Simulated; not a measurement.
Worked example: self-consistent single point of HfO₂ (P1, 12 atoms in the cell) in the unnamed code.

Computed with PBE, PAW files (plane waves; the unnamed code).

```
CELL_PARAMETERS angstrom
      5.24151     0.00000     0.00000
      0.00000     5.05018     0.00000
      0.00000     0.00000     5.05915
ATOMIC_POSITIONS crystal
  Hf 0.03405 0.26266 0.25208
  Hf 0.97440 0.73423 0.75645
  Hf 0.52829 0.73037 0.25335
  Hf 0.46894 0.27139 0.74921
  O  0.35657 0.07004 0.10748
  O  0.63868 0.93484 0.60240
  O  0.86303 0.93479 0.10420
  O  0.13801 0.06967 0.60134
  O  0.22013 0.53843 0.00091
  O  0.77092 0.45580 0.49343
  O  0.73378 0.46214 0.00229
  O  0.27318 0.53563 0.50085
```

Reference input (self-consistent single point, DFT, PBE, plane waves, PAW files): basis.ecutwfc = 420 eV; kpoints.mp_grid.grid = 4 5 5; hamiltonian.xc = pbe; hamiltonian.pseudopotentials = {kind: paw} (the program's default PAW files); scf.occupations.method = cold; scf.occupations.width = 0.1 eV. This run's input differs from it in these lines:

Input for the unnamed code:
```diff
@@ -19,3 +19,3 @@
 basis:
-  ecutwfc: 420.0
+  ecutwfc: 485.0
 kpoints:
```

The program printed (abridged):

```
SCF iter   1: F=—  HF=-67451.910989 eV  |F-HF|=—  |Δ(HF+E_count)|=         —  Δρ=8.76e-2  dr2=7.92e0  ethr=3.10e-3  ⟨swp⟩=5.1  Hψ=14636  notcnv=0  defer=2
all-band conjugate gradients solve this SCF's bands
preconditioner: auto → Resta (q_TF=auto, 2.786 Å⁻¹)
SCF iter   2: F=—  HF=-67450.200221 eV  |F-HF|=—  |Δ(HF+E_count)|=    1.71e0  S|Δr|=    0.00e0  Δρ=4.31e-2  dr2=2.12e0  ethr=3.10e-3  ⟨swp⟩=2.0  Hψ=9388  notcnv=0  defer=499
   [... lines left out ...]
SCF iter  10: F=—  HF=-67449.609524 eV  |F-HF|=—  |Δ(HF+E_count)|=   3.45e-6  S|Δr|=    0.00e0  Δρ=1.79e-5  dr2=3.27e-7  ethr=2.55e-9  ⟨swp⟩=2.0  Hψ=8068  notcnv=0  defer=499
SCF iter  11: F=—  HF=-67449.609525 eV  |F-HF|=—  |Δ(HF+E_count)|=   1.24e-7  S|Δr|=    0.00e0  Δρ=9.49e-6  dr2=8.71e-8  ethr=6.58e-11  ⟨swp⟩=12.0  Hψ=24734  notcnv=0
SCF iter  12: F=-67449.609525 eV  HF=-67449.609525 eV  |F-HF|=2.97e-9  |Δ(HF+E_count)|=   1.53e-8  S|Δr|=    0.00e0  Δρ=3.84e-6  dr2=1.64e-8  ethr=5.73e-11  ⟨swp⟩=5.0  Hψ=16953  notcnv=0
SCF 1 converged in 12 iterations: F = -67449.609525 eV  dr2 = 1.64e-8
Stability not checked (fill_not_monotonic)
Free energy (F): -67449.609525 eV
Internal energy: -67449.609525 eV  (E = F + TS)
E sigma→0 (E₀):  -67449.609525 eV
Fermi energy:    16.014328 eV
--- Forces (eV/Å), atoms counted from 1 ---
  atom   1  Hf    -0.55323422    -0.02572875    -0.27296589
  atom   2  Hf    -0.92864524     0.32117594    -0.81212411
  atom   3  Hf     0.61340629     0.54306438    -0.31152155
  atom   4  Hf     0.41871914    -0.64795737     0.07931198
  atom   5  O      0.78530447    -0.43798514    -0.27739297
   [... lines left out ...]
  atom  12  O     -0.19164871     0.25985172     0.14361707
--- Stress (GPa, compression-positive) ---
        6.934402      -0.343017      -0.053555
       -0.343017       4.528862      -1.078237
       -0.053555      -1.078238       6.536674
  P = ⅓ Tr σ = 6.0000 GPa (60.000 kbar)
  The stress holds the Pulay correction. Without it, at fixed plane waves, as pw.x and ABINIT print it: P = 5.9708 GPa
```

The run converged in 12 iterations. Against the reference run the free energy goes down by 2.6 meV/atom, the pressure hardly changes (6.02 to 6.00 GPa), the largest force hardly changes (1.274 to 1.275 eV/Å) and the gap on the mesh stays at 4.353 eV.

The starting cell was generated: these elements placed on a structure prototype, without a prior relaxation; it need not be a known phase or ordering of this composition. Its atoms were displaced at random from the sites of space group no. 29. Spin-orbit coupling is off. Forces in this geometry exceed 1 eV/Å. The unnamed code's pressure includes its estimate of the finite-basis (Pulay) stress.

Cost on one core of a shared machine: roughly 60 s.
